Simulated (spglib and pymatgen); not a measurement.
Li$_{5}$Mg in P-62m

Space group P-62m (No. 189); a = b = 5.274 Å, c = 5.053 Å, α = β = 90.00°, γ = 120.00°

```json
[
 {"atom": "Li", "site": "3f", "symmetry": "m2m", "x": "0.0000", "y": "0.3322", "z": "0.0000"},
 {"atom": "Li", "site": "2d", "symmetry": "-6..", "x": "0.3333", "y": "0.6667", "z": "0.5000"},
 {"atom": "Mg", "site": "1b", "symmetry": "-62m", "x": "0.0000", "y": "0.0000", "z": "0.5000"}
]
```

Task: Generate every atomic position in the conventional cell.

Result: 6 atoms, in fractional coordinates:

| atom | x | y | z |
|---|---|---|---|
| Li | 0.0000 | 0.3322 | 0.0000 |
| Li | 0.3322 | 0.0000 | 0.0000 |
| Li | 0.6678 | 0.6678 | 0.0000 |
| Li | 0.3333 | 0.6667 | 0.5000 |
| Li | 0.6667 | 0.3333 | 0.5000 |
| Mg | 0.0000 | 0.0000 | 0.5000 |

Structure: Materials Project mp-865604, relaxed with DFT. By spglib and pymatgen, symprec 0.01 Å.
